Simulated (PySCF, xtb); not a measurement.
C3H7BO2, SMILES COB1CCO1. Other conformers were not sampled.

Harmonic wavenumbers (cm⁻¹) from GFN2-xTB (xtb 6.7.1) at its own minimum, in rising order: 74, 136, 168, 202, 376, 441, 576, 769, 849, 902, 1013, 1024, 1065, 1111, 1126, 1132, 1153, 1161, 1166, 1267, 1373, 1426, 1451, 1469, 1473, 1477, 2948, 2958, 2963, 2964, 2974, 3019, 3024.

Task: What does PBE-D3(BJ)/def2-SVP run with PySCF give at its own minimum? (Estimate from the structure and the level; the computed values follow.)

Result: 87, 123, 183, 187, 395, 446, 571, 756, 813, 902, 939, 956, 1045, 1096, 1130, 1131, 1146, 1153, 1183, 1318, 1362, 1394, 1418, 1426, 1442, 1528, 2946, 2974, 3021, 3035, 3036, 3041, 3083. Paired by order, the mean absolute difference is 27 cm⁻¹ and the zero-point energies are 64.7 and 64.7 kcal/mol.
